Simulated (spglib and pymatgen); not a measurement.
Simulated powder pattern, Fe Kα, λ = 1.93735 Å (kinematic, ideal powder, no thermal factors, no anomalous dispersion; the 14 strongest lines at most, above 1 %, up to 2θ = 90°):

| 2θ (°) | I/Imax (%) |
|---|---|
| 15.61 | 66 |
| 30.26 | 50 |
| 31.52 | 52 |
| 31.82 | 39 |
| 37.81 | 95 |
| 39.11 | 88 |
| 42.95 | 100 |
| 45.97 | 20 |
| 48.08 | 29 |
| 54.24 | 47 |
| 60.53 | 19 |
| 66.42 | 43 |
| 74.45 | 30 |
| 76.95 | 24 |

Problem. Which structure gives this pattern?
A) Sr2LiH2N, Pnma (No. 62), a = 7.2951 Å, b = 3.8442 Å, c = 14.2661 Å, α = β = γ = 90.00°
B) LiGaH8N4, P2₁ (No. 4), a = 6.1912 Å, b = 7.9848 Å, c = 6.6005 Å, α = γ = 90.00°, β = 104.11°
C) RbLi2H6N3, Cmcm (No. 63), a = 8.8637 Å, b = 11.2335 Å, c = 5.3967 Å, α = β = γ = 90.00°
D) CsLiH4N2, P6₂22 (No. 180), a = b = 6.5028 Å, c = 8.5108 Å, α = β = 90.00°, γ = 120.00°

Solution. A, Sr2LiH2N, Pnma (No. 62), a = 7.2951 Å, b = 3.8442 Å, c = 14.2661 Å, α = β = γ = 90.00°

Other candidates: CsLiH4N2, DFT-relaxed, Materials Project mp-642740; LiGaH8N4, DFT-relaxed, Materials Project mp-1192659; RbLi2H6N3, DFT-relaxed, Materials Project mp-1179724.

Coordinates from mp-1192182 of the Materials Project (computed, not measured). By spglib and pymatgen, symprec 0.01 Å.
